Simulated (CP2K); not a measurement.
Checking a run of CP2K on a sheet of SnO (4 atoms in the cell). The aim is a self-consistent single point with DFT PBE, GPW, DZVP-MOLOPT-SR-GTH basis, GTH-PBE potentials (GTH_POTENTIALS).

Cell that was meant: a = 3.7264 Å, b = 3.7264 Å, c = 16.2254 Å, α = 90.00°, β = 90.00°, γ = 90.00°.

Part of the input:

```
      REL_CUTOFF 50
      NGRIDS 4
    &END MGRID
    &POISSON
      PERIODIC NONE
      POISSON_SOLVER MT
    &END POISSON
    &SCF
      SCF_GUESS ATOMIC
      EPS_SCF 1E-7
```

The program printed (abridged):

```
 GLOBAL| Method name                                                        CP2K
   [... lines left out ...]
 *** sections &CELL and &POISSON do not match                             ***

 Extrapolation method: initial_guess

 Number of electrons:                                                         20
 Number of occupied orbitals:                                                 10
 Number of molecular orbitals:                                                15

 Number of orbital functions:                                                 52
 Number of independent orbital functions:                                     52
 SCF WAVEFUNCTION OPTIMIZATION

  Step     Update method      Time    Convergence         Total energy    Change
     1 NoMix/Diag. 0.30E+00      -     0.61215820       -39.9557932092 -4.00E+01
     2 Broy./Diag. 0.30E+00      -     0.03860464       -39.9115278618  4.43E-02
     3 Broy./Diag. 0.30E+00      -     0.08156148       -40.0703150595 -1.59E-01
     4 Broy./Diag. 0.30E+00      -     0.03350328       -39.9712921703  9.90E-02
     5 Broy./Diag. 0.30E+00      -     0.01084859       -39.9270442105  4.42E-02
     6 Broy./Diag. 0.30E+00      -     0.00735675       -39.9131917068  1.39E-02
   [... 9 lines left out ...]
    16 Broy./Diag. 0.30E+00      -     0.00000171       -39.8864663729  7.80E-06
    17 Broy./Diag. 0.30E+00      -     0.00000027       -39.8864716145 -5.24E-06
    18 Broy./Diag. 0.30E+00      -     0.00000014       -39.8864743904 -2.78E-06
    19 Broy./Diag. 0.30E+00      -     0.00000007       -39.8864743160  7.44E-08
  *** SCF run converged in    19 steps ***

  Overlap energy of the core charge distribution:               0.00000001540442
  Self energy of the core charge distribution:                -97.97313041711197
  Core Hamiltonian energy:                                     25.88954438410025
  Hartree energy:                                              41.14218857393507
  Exchange-correlation energy:                                 -8.94507687234910
  Smearing free energy correction:                              0.00000000000042
  Fermi energy:                                                 0.04391329764665

  Total energy:                                               -39.88647431602090

 ENERGY| Total FORCE_EVAL ( QS ) energy [hartree]            -39.886474298538744

   [... lines left out ...]
 STRESS|                        x                   y                   z
 STRESS|      x       -2.67566307272E+06   4.05486907561E-05  -3.60703770168E-05
 STRESS|      y        4.05486907561E-05  -2.67566306599E+06  -3.32923823512E-05
 STRESS|      z       -3.60703770168E-05  -3.32923823512E-05  -2.72932449868E+06
 STRESS| 1/3 Trace                                            -2.69355021247E+06
```

Question: Is this run sound? If not, what is wrong?

Answer: The run is not sound. The fault is a Poisson solver that does not fit the cell's periodicity. The periodicity of the electrostatics has to match that of the cell. To fix it, match the two. The run converged in 19 iterations without an error; against the sound input the free energy goes down by 5.63 eV/atom, the largest force goes from 2.606 to 7.545 eV/Å and the gap on the mesh goes from 3.024 to 2.973 eV. The full log also holds: “WARNING in pw_env_methods.F:755 :: The selected periodicities in the  sections &CELL and &POISSON do not match”.

An input that runs soundly differs in these lines (not the only fix; some lines may just follow from the change or write a value another way):
```diff
-    &POISSON
-      PERIODIC NONE
-      POISSON_SOLVER MT
-    &END POISSON
```

With that input, the run converged in 19 iterations: free energy E − TS -1062.8602 eV; top of the valence band (on the code's own zero) -2.37 eV; gap on the k-point mesh 3.02 eV; pressure averaged over the cell with its vacuum 4.54 GPa; largest force (vector length) 2.606 eV/Å (DFT PBE, GPW, DZVP-MOLOPT-SR-GTH basis, GTH-PBE potentials (GTH_POTENTIALS)).

On the sound input: the starting cell was generated: these elements placed on a structure prototype, without a prior relaxation; it need not be a known phase or ordering of this composition. Its lattice was rescaled in the plane by a random factor within 2.5 % of one. Values carry the incompleteness of an atom-centred basis. Forces in this geometry exceed 1 eV/Å.
